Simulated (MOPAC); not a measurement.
Input file for MOPAC: PM3 on C2H6GeO (SMILES C=[CH][GeH2][OH]), a point of a torsion scan.

```
PM3 1SCF PRECISE CHARGE=0 THREADS=1
C2H6GeO

C      1.81931745 1    -0.03344716 1     0.09150730 1
C      0.62342165 1     0.02252811 1    -0.47070071 1
Ge    -1.03887305 1     0.36288203 1     0.48062803 1
O     -2.15137430 1    -0.78120997 1    -0.23488219 1
H      1.95378951 1     0.12826336 1     1.14975675 1
H      2.71560226 1    -0.24161651 1    -0.47412245 1
H      0.52596604 1    -0.15067596 1    -1.53529937 1
H     -1.61832354 1     1.74753372 1     0.27186156 1
H     -0.95137192 1     0.10502722 1     1.96906425 1
H     -3.04986896 1    -0.79268613 1     0.08616012 1
```

It printed:

```
*******************************************************************************
 **                                                                           **
 **                              MOPAC v23.2.5                                **
 **                                                                           **
 *******************************************************************************
 ** MOPAC's Digital Object Identifier: https://doi.org/10.5281/zenodo.6511958 **
 **                                                                           **
 ** Please cite the open-source release paper for use of this MOPAC version:  **
 ** J. E. Moussa and J. J. P. Stewart (2026)                                  **
 ** MOPAC: An open-source semiempirical molecular orbital program             **
 ** J. Open Source Softw., 11(119), 8025, https://doi.org/10.21105/joss.08025 **
 *******************************************************************************

                              PM3 CALCULATION RESULTS

 *******************************************************************************
 *  PM3        - The PM3 Hamiltonian to be used
 *
 *
 *
 *                 CHARGE ON SYSTEM = 0
 *
 *
 *
 *  PRECISE    - TIGHTER CRITERIA TO BE USED
 *  1SCF       - DO 1 SCF AND THEN STOP
 *  THREADS=1  - MULTI-THREADING NOT USED
 *  T=         - A TIME OF 172800.0 SECONDS REQUESTED
 *  DUMP=N     - RESTART FILE WRITTEN EVERY 7200.0 SECONDS REQUESTED
 *******************************************************************************
PM3 1SCF PRECISE CHARGE=0 THREADS=1
 C2H6GeO

   ATOM   CHEMICAL          X               Y               Z
  NUMBER   SYMBOL      (ANGSTROMS)     (ANGSTROMS)     (ANGSTROMS)

     1       C          1.81931745  *  -0.03344716  *   0.09150730  *
     2       C          0.62342165  *   0.02252811  *  -0.47070071  *
     3      Ge         -1.03887305  *   0.36288203  *   0.48062803  *
     4       O         -2.15137430  *  -0.78120997  *  -0.23488219  *
     5       H          1.95378951  *   0.12826336  *   1.14975675  *
     6       H          2.71560226  *  -0.24161651  *  -0.47412245  *
     7       H          0.52596604  *  -0.15067596  *  -1.53529937  *
     8       H         -1.61832354  *   1.74753372  *   0.27186156  *
     9       H         -0.95137192  *   0.10502722  *   1.96906425  *
    10       H         -3.04986896  *  -0.79268613  *   0.08616012  *



          CARTESIAN COORDINATES

    NO.       ATOM           X           Y           Z

     1         C          1.8193     -0.0334      0.0915
     2         C          0.6234      0.0225     -0.4707
     3        Ge         -1.0389      0.3629      0.4806
     4         O         -2.1514     -0.7812     -0.2349
     5         H          1.9538      0.1283      1.1498
     6         H          2.7156     -0.2416     -0.4741
     7         H          0.5260     -0.1507     -1.5353
     8         H         -1.6183      1.7475      0.2719
     9         H         -0.9514      0.1050      1.9691
    10         H         -3.0499     -0.7927      0.0862

  H: (PM3): J. J. P. STEWART, J. COMP. CHEM. 10, 209 (1989).
  C: (PM3): J. J. P. STEWART, J. COMP. CHEM. 10, 209 (1989).
  O: (PM3): J. J. P. STEWART, J. COMP. CHEM. 10, 209 (1989).
 Ge: (PM3): J. J. P. STEWART, J. COMP. CHEM. 12, 320-341 (1991).

           Empirical Formula: C2 H6 O Ge  =    10 atoms



      MOLECULAR POINT GROUP   :   C1


      RHF CALCULATION, NO. OF DOUBLY OCCUPIED LEVELS = 12


 -------------------------------------------------------------------------------
 PM3 1SCF PRECISE CHARGE=0 THREADS=1
 C2H6GeO



     1SCF WAS SPECIFIED, SO BFGS WAS NOT USED
     SCF FIELD WAS ACHIEVED


                              PM3 CALCULATION
                                                       MOPAC v23.2.5 Linux




          FINAL HEAT OF FORMATION =        -19.40797 KCAL/MOL =     -81.20296 KJ/MOL


          COSMO AREA              =        120.51 SQUARE ANGSTROMS
          COSMO VOLUME            =        108.52 CUBIC ANGSTROMS

          IONIZATION POTENTIAL    =         10.187926 EV
          HOMO LUMO ENERGIES (EV) =        -10.188  0.098
          NO. OF FILLED LEVELS    =         12
          MOLECULAR WEIGHT        =        118.6588         POINT GROUP:  C1

          MOLECULAR DIMENSIONS (Angstroms)

            Atom       Atom       Distance
            H    10    H     6     5.81878
            H     7    H     9     3.37205
            H     8    O     4     2.38176


          SCF CALCULATIONS        =          1





   ATOM   CHEMICAL          X               Y               Z
  NUMBER   SYMBOL      (ANGSTROMS)     (ANGSTROMS)     (ANGSTROMS)

     1       C          1.81931745  *  -0.03344716  *   0.09150730  *
     2       C          0.62342165  *   0.02252811  *  -0.47070071  *
     3      Ge         -1.03887305  *   0.36288203  *   0.48062803  *
     4       O         -2.15137430  *  -0.78120997  *  -0.23488219  *
     5       H          1.95378951  *   0.12826336  *   1.14975675  *
     6       H          2.71560226  *  -0.24161651  *  -0.47412245  *
     7       H          0.52596604  *  -0.15067596  *  -1.53529937  *
     8       H         -1.61832354  *   1.74753372  *   0.27186156  *
     9       H         -0.95137192  *   0.10502722  *   1.96906425  *
    10       H         -3.04986896  *  -0.79268613  *   0.08616012  *

                             CARTESIAN COORDINATES

   1    C        1.819317450    -0.033447160     0.091507300
   2    C        0.623421650     0.022528110    -0.470700710
   3   Ge       -1.038873050     0.362882030     0.480628030
   4    O       -2.151374300    -0.781209970    -0.234882190
   5    H        1.953789510     0.128263360     1.149756750
   6    H        2.715602260    -0.241616510    -0.474122450
   7    H        0.525966040    -0.150675960    -1.535299370
   8    H       -1.618323540     1.747533720     0.271861560
   9    H       -0.951371920     0.105027220     1.969064250
  10    H       -3.049868960    -0.792686130     0.086160120


           Empirical Formula: C2 H6 O Ge  =    10 atoms



      MOLECULAR POINT GROUP   :   C1


                  EIGENVALUES
 -35.29015 -32.44675 -20.35824 -16.60799 -16.22956 -15.42528 -14.28760 -13.56798
 -12.09938 -10.91579 -10.77236 -10.18793   0.09763   0.36958   0.59278   1.45370
   2.92326   3.88055   4.19483   5.29150   5.45978   5.72140


              NET ATOMIC CHARGES AND DIPOLE CONTRIBUTIONS

  ATOM NO.   TYPE          CHARGE      No. of ELECS.   s-Pop       p-Pop
    1          C          -0.130735        4.1307     1.17968     2.95106
    2          C          -0.216985        4.2170     1.23218     2.98480
    3         Ge           0.520089        3.4799     0.76259     2.71732
    4          O          -0.480305        6.4803     1.76640     4.71390
    5          H           0.074700        0.9253     0.92530
    6          H           0.077878        0.9221     0.92212
    7          H           0.099776        0.9002     0.90022
    8          H          -0.073192        1.0732     1.07319
    9          H          -0.073616        1.0736     1.07362
   10          H           0.202391        0.7976     0.79761
 DIPOLE           X         Y         Z       TOTAL
 POINT-CHG.     0.485     1.168     0.967     1.592
 HYBRID        -0.401    -0.060     0.130     0.426
 SUM            0.084     1.107     1.097     1.561


          ATOMIC ORBITAL ELECTRON POPULATIONS

     Atom    s        px        py        pz
    1  C   1.17968   0.96741   0.98557   0.99807
    2  C   1.23218   0.97788   1.00438   1.00255
    3 Ge   0.76259   0.87682   0.89286   0.94764
    4  O   1.76640   1.26390   1.71046   1.73954
    5  H   0.92530
    6  H   0.92212
    7  H   0.90022
    8  H   1.07319
    9  H   1.07362
   10  H   0.79761

 **********************
 *                    *
 * JOB ENDED NORMALLY *
 *                    *
 **********************




 == MOPAC DONE ==
```

The run finished.

Cost: around 0.020 core-seconds (rough).
